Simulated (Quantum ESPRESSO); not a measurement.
Field gradients of KSc(SO4)2 from the PAW reconstruction of the field gradient on a scalar-relativistic PBE ground state (a modified build of Quantum ESPRESSO, JTH datasets). The input of pw.x:

```
&CONTROL
  calculation = 'scf'
  prefix = 'x'
  pseudo_dir = './pseudo'
  outdir = './out'
  tprnfor = .true.
/
&SYSTEM
  ibrav = 0
  nat = 12
  ntyp = 4
  ecutwfc = 45
  ecutrho = 180
  occupations = 'fixed'
  nbnd = 44
/
&ELECTRONS
  conv_thr = 1e-11
/
ATOMIC_SPECIES
K 39.098 K.GGA_PBE-JTH.UPF
Sc 44.956 Sc.GGA_PBE-JTH.UPF
S 32.060 S.GGA_PBE-JTH.UPF
O 15.999 O.GGA_PBE-JTH.UPF
CELL_PARAMETERS angstrom
    5.041199885010     0.000000000000     0.000000000000
   -2.520599942505     4.365807165974     0.000000000000
    0.000000000000     0.000000000000     8.661550000000
ATOMIC_POSITIONS crystal
K      0.000000000000     0.000000000000     0.500000000000
Sc     0.000000000000     0.000000000000     0.000000000000
S      0.333333333333     0.666666666667     0.212930000000
S      0.666666666667     0.333333333333     0.787070000000
O      0.098550000000     0.360410000000     0.152770000000
O      0.639590000000     0.738140000000     0.152770000000
O      0.261860000000     0.901450000000     0.152770000000
O      0.360410000000     0.098550000000     0.847230000000
O      0.738140000000     0.639590000000     0.847230000000
O      0.901450000000     0.261860000000     0.847230000000
O      0.333333333333     0.666666666667     0.381670000000
O      0.666666666667     0.333333333333     0.618330000000
K_POINTS automatic
5 5 3 0 0 0
```
The geometry is a computed Materials Project entry, not a measured one. It is KSc(SO4)2 in P321; whether this form has been observed was not checked. Stability against distortions was not tested. Forces on the atoms reach 0.26 eV/Å at this level. The run has no spin polarisation.

Vzz is the sum of three terms, each taken along its main axis: the smooth valence density, the ions (nucleus and frozen core) with the augmentation charges of all other spheres, and the all-electron minus smooth density in the atom's own sphere. The split hangs on the datasets.  Cores are frozen. Against all-electron runs on small test molecules, this scheme's |Vzz| missed by +10 % on K, −11 % on Sc, −3 % on S, −2 to +6 % on O.

```tsv
site	smooth valence density	ions and other spheres	own sphere	Vzz (a.u.)
K (atom 1)	-0.112	0.120	[?]	[?]
Sc (atom 2)	0.005	-0.008	[?]	[?]
S (atoms 3, 4)	-0.095	0.036	[?]	[?]
O1 (atoms 5, 6, 7, 8, 9, 10)	-0.508	0.884	[?]	[?]
O2 (atoms 11, 12)	-0.424	0.785	[?]	[?]
```

Q: Complete the blanks.

A: 
- K (atom 1), own sphere: 0.091
- K (atom 1), Vzz (a.u.): 0.099
- Sc (atom 2), own sphere: -0.252
- Sc (atom 2), Vzz (a.u.): -0.254
- S (atoms 3, 4), own sphere: -0.266
- S (atoms 3, 4), Vzz (a.u.): -0.325
- O1 (atoms 5, 6, 7, 8, 9, 10), own sphere: 1.067
- O1 (atoms 5, 6, 7, 8, 9, 10), Vzz (a.u.): 1.443
- O2 (atoms 11, 12), own sphere: 0.982
- O2 (atoms 11, 12), Vzz (a.u.): 1.343
